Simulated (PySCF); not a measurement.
Gas-phase reaction: 2 SnH2F2 = SnF2 + SnH2 + 2 HF

Energies from PySCF, thermal terms from the rigid-rotor harmonic-oscillator model, ideal gas at 1 bar. † marks an energy on the PBE0/def2-TZVP geometry and frequencies. MP2 and CCSD(T) freeze the core. All species are closed-shell singlets. Sn: scalar-relativistic def2 core potential, no spin-orbit coupling. SnH2F2, SnH2: computed as isolated molecules; such fragments, hydroxides, amides, oligomers or adducts are transient or little studied in the gas. MP2 isn't extrapolated to the basis-set limit; its ΔH°(298 K) is 171.0 kJ in def2-SVP and 124.4 kJ in def2-TZVPP. CCSD(T) isn't extrapolated to the basis-set limit; its ΔH°(298 K) is 142.1 kJ in def2-SVP and 133.2 kJ in def2-TZVPP. The harmonic model lacks anharmonicity and excited electronic states, which grow with temperature; levels with a mode under 35 cm⁻¹ are left out.

ΔH° and ΔS° at 298 K: CCSD(T)/def2-SVP† 142 kJ, 275 J/K; M06-2X/def2-TZVP† 175 kJ, 275 J/K; MP2/def2-SVP† 171 kJ, 275 J/K; PBE0/def2-QZVP† 131 kJ, 275 J/K; PBE0/def2-SVP† 136 kJ, 275 J/K.

### Question
With the heat capacities included, give log10 K (1 bar) at 500, 600, 1000, 1200, 1600 K from CCSD(T)/def2-SVP†, M06-2X/def2-TZVP†, MP2/def2-SVP†, PBE0/def2-QZVP†, PBE0/def2-SVP†.

### Answer
```json
[
 {"T (K)": "500", "CCSD(T)/def2-SVP†": "-0.5", "M06-2X/def2-TZVP†": "-4.0", "MP2/def2-SVP†": "-3.5", "PBE0/def2-QZVP†": "0.7", "PBE0/def2-SVP†": "0.2"},
 {"T (K)": "600", "CCSD(T)/def2-SVP†": "2.0", "M06-2X/def2-TZVP†": "-0.9", "MP2/def2-SVP†": "-0.5", "PBE0/def2-QZVP†": "2.9", "PBE0/def2-SVP†": "2.5"},
 {"T (K)": "1000", "CCSD(T)/def2-SVP†": "6.7", "M06-2X/def2-TZVP†": "5.0", "MP2/def2-SVP†": "5.2", "PBE0/def2-QZVP†": "7.3", "PBE0/def2-SVP†": "7.1"},
 {"T (K)": "1200", "CCSD(T)/def2-SVP†": "7.8", "M06-2X/def2-TZVP†": "6.4", "MP2/def2-SVP†": "6.6", "PBE0/def2-QZVP†": "8.3", "PBE0/def2-SVP†": "8.1"},
 {"T (K)": "1600", "CCSD(T)/def2-SVP†": "9.2", "M06-2X/def2-TZVP†": "8.1", "MP2/def2-SVP†": "8.2", "PBE0/def2-QZVP†": "9.5", "PBE0/def2-SVP†": "9.4"}
]
```
